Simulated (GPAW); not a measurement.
```json
{"subject": "A GW chain in GPAW: GaP (P6_3mc)", "lattice_ang": [[3.8417, -0.0, 0.0], [-1.9209, 3.327, 0.0], [0.0, 0.0, 6.3329]], "atoms": [["Ga", 0.6667, 0.3333, 0.5001], ["Ga", 0.3333, 0.6667, 0.0001], ["P", 0.6667, 0.3333, 0.8739], ["P", 0.3333, 0.6667, 0.3739]], "method": "DFT, LDA, plane waves, PAW (and 1 further level or step)", "program": "GPAW 26.7.0", "settings_of_one_run": "cutoff 450 eV, GPAW PAW setups 1.2.1 data release, 3×3×2 k-mesh, nbands 193", "cost": "4 runs, 41 s in all on 4 MPI ranks of Arm Neoverse V1, shared host (the runs of this entry)", "notes": "The cell and positions are those that the Materials Project relaxed with its own functionals (PBE, PBE+U or r2SCAN), kept fixed. This is not the form that GaP usually takes at ambient conditions. Limits: no spin-orbit coupling. Bands and cutoff are finite, so the gap is not at the basis limit. The miss can reach some tenths of an eV and take either sign; the mesh is an error of its own. The 3×3×2 mesh is coarse for this cell, which bears on the long-range parts of exchange and screening.", "results": {"lda_gap": "1.24 eV, direct", "g0w0_gap_on_the_mesh": "2.33 eV", "gw_settings": "3×3×2 mesh, 183 bands, screening to 100 eV, Godby-Needs plasmon pole", "known_limits": "not at the basis limit; no spin-orbit coupling; coarse k mesh"}}
```

[Paths, hosts, dates, memory and timing lines, banners, echoed tables and standing remarks are left out of the program output.]

[Logs are printed without paths, hosts, clocks, repeated set-up lines and the standing remarks that a program may print on its own settings, such as how far it seeks lower states.]

[Runs of the session that timed out or met a known fault of the program may be left out.]

[Hosts, paths, dates, database ids (printed as entryN), source tags and the programs' standing remarks are cut or masked in the printed files.]
